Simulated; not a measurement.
The work function (top / bottom face where they differ) in a series of structures.

Cell A: a slab of ZnO (wurtzite, P6₃mc) cut along (1 0 -1 0), 65 atoms, rectangular cell of 6.56 × 10.59 Å (69.4 Å²), symmetry Pm within 0.02 Å, 11.2 Å thick under 16 Å of vacuum, in-plane vectors held at the crystal's; planes from bottom to top: Zn8O8 | Zn4O4 × 4 | Zn8O8 | F; added, foreign or displaced atoms, above the top plane: F bound to 1 Zn at 1.82 Å; partly filled levels (a metallic host or states in the gap) with PBE; spin state with PBE: net moment 0.5 μB a cell, k-point mesh 4×2×1.
```yaml
crystal:
  lattice:
    - [6.55878, 0.00000, 0.00000]
    - [0.00000, 10.58649, 0.00000]
    - [0.00000, 0.00000, 27.25221]
  atoms:
    - { symbol: Zn, position: [0.24981, 0.99951, 0.32308] }
    - { symbol: Zn, position: [0.50000, 0.23124, 0.30596] }
    - { symbol: O, position: [0.24997, 0.31093, 0.32787] }
    - { symbol: O, position: [0.50000, 0.05842, 0.29314] }
    - { symbol: Zn, position: [0.00000, 0.00280, 0.43078] }
    - { symbol: Zn, position: [0.24997, 0.24875, 0.40015] }
    - { symbol: O, position: [0.00000, 0.31186, 0.43238] }
    - { symbol: O, position: [0.24963, 0.06102, 0.39578] }
    - { symbol: Zn, position: [0.74673, 0.00243, 0.53522] }
    - { symbol: Zn, position: [0.00000, 0.25103, 0.50353] }
    - { symbol: O, position: [0.75041, 0.31240, 0.53650] }
    - { symbol: O, position: [0.00000, 0.06174, 0.50072] }
    - { symbol: Zn, position: [0.50000, 0.99366, 0.64602] }
    - { symbol: Zn, position: [0.74712, 0.24728, 0.61152] }
    - { symbol: O, position: [0.50000, 0.32131, 0.63554] }
    - { symbol: O, position: [0.74777, 0.06192, 0.60505] }
    - { symbol: Zn, position: [0.25006, 0.49924, 0.32246] }
    - { symbol: Zn, position: [0.50000, 0.73118, 0.30474] }
    - { symbol: O, position: [0.25006, 0.81080, 0.32670] }
    - { symbol: O, position: [0.50000, 0.55801, 0.29239] }
    - { symbol: Zn, position: [0.00000, 0.50148, 0.42925] }
    - { symbol: Zn, position: [0.25008, 0.74916, 0.39882] }
    - { symbol: O, position: [0.00000, 0.81262, 0.43070] }
    - { symbol: O, position: [0.25005, 0.56114, 0.39516] }
    - { symbol: Zn, position: [0.75070, 0.49943, 0.53209] }
    - { symbol: Zn, position: [0.00000, 0.75333, 0.50116] }
    - { symbol: O, position: [0.75057, 0.81345, 0.53414] }
    - { symbol: O, position: [0.00000, 0.56321, 0.49912] }
    - { symbol: Zn, position: [0.50000, 0.49353, 0.62477] }
    - { symbol: Zn, position: [0.75151, 0.75789, 0.60671] }
    - { symbol: O, position: [0.50000, 0.81752, 0.63335] }
    - { symbol: O, position: [0.75283, 0.56853, 0.60308] }
    - { symbol: Zn, position: [0.75019, 0.99951, 0.32308] }
    - { symbol: Zn, position: [0.00000, 0.23124, 0.30591] }
    - { symbol: O, position: [0.75003, 0.31093, 0.32787] }
    - { symbol: O, position: [0.00000, 0.05847, 0.29299] }
    - { symbol: Zn, position: [0.50000, 0.00262, 0.43025] }
    - { symbol: Zn, position: [0.75003, 0.24875, 0.40015] }
    - { symbol: O, position: [0.50000, 0.31237, 0.43224] }
    - { symbol: O, position: [0.75037, 0.06102, 0.39578] }
    - { symbol: Zn, position: [0.25327, 0.00243, 0.53522] }
    - { symbol: Zn, position: [0.50000, 0.25278, 0.50337] }
    - { symbol: O, position: [0.24959, 0.31240, 0.53650] }
    - { symbol: O, position: [0.50000, 0.06329, 0.49993] }
    - { symbol: Zn, position: [0.00000, 0.98939, 0.62849] }
    - { symbol: Zn, position: [0.25288, 0.24728, 0.61152] }
    - { symbol: O, position: [0.00000, 0.31392, 0.63725] }
    - { symbol: O, position: [0.25223, 0.06192, 0.60505] }
    - { symbol: Zn, position: [0.74994, 0.49924, 0.32246] }
    - { symbol: Zn, position: [0.00000, 0.73118, 0.30481] }
    - { symbol: O, position: [0.74994, 0.81080, 0.32670] }
    - { symbol: O, position: [0.00000, 0.55803, 0.29245] }
    - { symbol: Zn, position: [0.50000, 0.50201, 0.42939] }
    - { symbol: Zn, position: [0.74992, 0.74916, 0.39882] }
    - { symbol: O, position: [0.50000, 0.81243, 0.43093] }
    - { symbol: O, position: [0.74995, 0.56114, 0.39516] }
    - { symbol: Zn, position: [0.24930, 0.49943, 0.53209] }
    - { symbol: Zn, position: [0.50000, 0.75332, 0.50155] }
    - { symbol: O, position: [0.24943, 0.81345, 0.53414] }
    - { symbol: O, position: [0.50000, 0.56311, 0.49949] }
    - { symbol: Zn, position: [0.00000, 0.48672, 0.62581] }
    - { symbol: Zn, position: [0.24849, 0.75789, 0.60671] }
    - { symbol: O, position: [0.00000, 0.81383, 0.63732] }
    - { symbol: O, position: [0.24717, 0.56853, 0.60308] }
    - { symbol: F, position: [0.50000, 0.08780, 0.70172] }
```

Cell B: a slab of ZnO (wurtzite, P6₃mc) cut along (1 0 -1 0), 68 atoms, rectangular cell of 6.56 × 10.59 Å (69.4 Å²), symmetry P1 within 0.02 Å, 10.7 Å thick under 17 Å of vacuum, in-plane vectors held at the crystal's; planes from bottom to top: Zn4O4 × 8 | F4; added, foreign or displaced atoms, above the top plane: four times F bound to 1 Zn at 1.82 Å; partly filled levels (a metallic host or states in the gap) with PBE; spin state with PBE: parallel moments, net moment 3.8 μB a cell, k-point mesh 4×2×1.
```yaml
crystal:
  lattice:
    - [6.55878, 0.00000, 0.00000]
    - [0.00000, 10.58649, 0.00000]
    - [0.00000, 0.00000, 27.25221]
  atoms:
    - { symbol: Zn, position: [0.24942, 0.98785, 0.32401] }
    - { symbol: Zn, position: [0.49940, 0.21971, 0.30653] }
    - { symbol: O, position: [0.24934, 0.29933, 0.32836] }
    - { symbol: O, position: [0.49937, 0.04671, 0.29384] }
    - { symbol: Zn, position: [0.99926, 0.99114, 0.43132] }
    - { symbol: Zn, position: [0.24936, 0.23741, 0.40071] }
    - { symbol: O, position: [0.99936, 0.30106, 0.43257] }
    - { symbol: O, position: [0.24928, 0.04954, 0.39638] }
    - { symbol: Zn, position: [0.74893, 0.99186, 0.53592] }
    - { symbol: Zn, position: [0.99926, 0.24153, 0.50359] }
    - { symbol: O, position: [0.74928, 0.30355, 0.53596] }
    - { symbol: O, position: [0.99901, 0.05218, 0.50048] }
    - { symbol: Zn, position: [0.49836, 0.00632, 0.64197] }
    - { symbol: Zn, position: [0.74906, 0.24780, 0.61045] }
    - { symbol: O, position: [0.49910, 0.33169, 0.63099] }
    - { symbol: O, position: [0.74861, 0.06189, 0.60293] }
    - { symbol: Zn, position: [0.24937, 0.48786, 0.32396] }
    - { symbol: Zn, position: [0.49935, 0.71960, 0.30651] }
    - { symbol: O, position: [0.24941, 0.79932, 0.32835] }
    - { symbol: O, position: [0.49943, 0.54662, 0.29380] }
    - { symbol: Zn, position: [0.99953, 0.49112, 0.43127] }
    - { symbol: Zn, position: [0.24929, 0.73742, 0.40070] }
    - { symbol: O, position: [0.99929, 0.80108, 0.43256] }
    - { symbol: O, position: [0.24950, 0.54956, 0.39634] }
    - { symbol: Zn, position: [0.74987, 0.49190, 0.53588] }
    - { symbol: Zn, position: [0.99903, 0.74156, 0.50359] }
    - { symbol: O, position: [0.74907, 0.80352, 0.53598] }
    - { symbol: O, position: [0.99981, 0.55220, 0.50043] }
    - { symbol: Zn, position: [0.50051, 0.50641, 0.64191] }
    - { symbol: Zn, position: [0.74814, 0.74772, 0.61049] }
    - { symbol: O, position: [0.49808, 0.83164, 0.63097] }
    - { symbol: O, position: [0.75105, 0.56185, 0.60290] }
    - { symbol: Zn, position: [0.74933, 0.98785, 0.32401] }
    - { symbol: Zn, position: [0.99940, 0.21959, 0.30651] }
    - { symbol: O, position: [0.74945, 0.29933, 0.32836] }
    - { symbol: O, position: [0.99937, 0.04660, 0.29384] }
    - { symbol: Zn, position: [0.49929, 0.99112, 0.43131] }
    - { symbol: Zn, position: [0.74935, 0.23743, 0.40071] }
    - { symbol: O, position: [0.49934, 0.30108, 0.43257] }
    - { symbol: O, position: [0.74927, 0.04956, 0.39637] }
    - { symbol: Zn, position: [0.24897, 0.99189, 0.53593] }
    - { symbol: Zn, position: [0.49930, 0.24157, 0.50359] }
    - { symbol: O, position: [0.24926, 0.30356, 0.53595] }
    - { symbol: O, position: [0.49901, 0.05220, 0.50047] }
    - { symbol: Zn, position: [0.99836, 0.00634, 0.64198] }
    - { symbol: Zn, position: [0.24918, 0.24783, 0.61042] }
    - { symbol: O, position: [0.99912, 0.33162, 0.63099] }
    - { symbol: O, position: [0.24858, 0.06192, 0.60294] }
    - { symbol: Zn, position: [0.74948, 0.48786, 0.32397] }
    - { symbol: Zn, position: [0.99934, 0.71972, 0.30652] }
    - { symbol: O, position: [0.74929, 0.79932, 0.32835] }
    - { symbol: O, position: [0.99942, 0.54675, 0.29379] }
    - { symbol: Zn, position: [0.49951, 0.49114, 0.43127] }
    - { symbol: Zn, position: [0.74930, 0.73739, 0.40070] }
    - { symbol: O, position: [0.49931, 0.80106, 0.43256] }
    - { symbol: O, position: [0.74951, 0.54953, 0.39634] }
    - { symbol: Zn, position: [0.24985, 0.49192, 0.53588] }
    - { symbol: Zn, position: [0.49907, 0.74156, 0.50360] }
    - { symbol: O, position: [0.24904, 0.80353, 0.53596] }
    - { symbol: O, position: [0.49981, 0.55220, 0.50044] }
    - { symbol: Zn, position: [0.00057, 0.50631, 0.64196] }
    - { symbol: Zn, position: [0.24808, 0.74777, 0.61045] }
    - { symbol: O, position: [0.99810, 0.83163, 0.63102] }
    - { symbol: O, position: [0.25091, 0.56190, 0.60289] }
    - { symbol: F, position: [0.49845, 0.13410, 0.68685] }
    - { symbol: F, position: [0.50753, 0.63434, 0.68672] }
    - { symbol: F, position: [0.99831, 0.13423, 0.68682] }
    - { symbol: F, position: [0.00744, 0.63414, 0.68680] }
```

Plane-wave PAW calculations with the program, its default PAW set, cutoff 420 eV, 500 eV for r2SCAN. The structures are at rest with PBE, within the held lattices; other levels are single points on them. Neutral cells; Fermi-Dirac smearing of at most 0.05 eV in the solids, energies taken to zero width. The lattices are those relaxed with PBE, so at other levels the solids can be strained, which adds to the spread. Larger cells are relaxed from a start prepared with the learned potential CHGNet, on a coarser mesh till forces fall under 0.03 eV/Å, which some starts already meet. No structure search was made; lower ones may exist. No search over spin orders was made beyond those shown. Values are for these cell sizes. A dispersion term ran beside these levels; it doesn't touch the electrons. Vacuum level less Fermi level; the slabs are metallic.

What does r2SCAN give for the work function (top / bottom face where they differ) of each cell (eV)?


```tsv
system	r2SCAN
A	7.41 / 6.05
B	8.45 / 6.07
```

With r2SCAN the top face's value of B exceeds that of A by 1.04 eV.

How do the other levels compare?


```csv
system,PBE
A,7.16 / 5.83
B,8.31 / 5.87
```

With PBE the top face's value of B exceeds that of A by 1.15 eV.
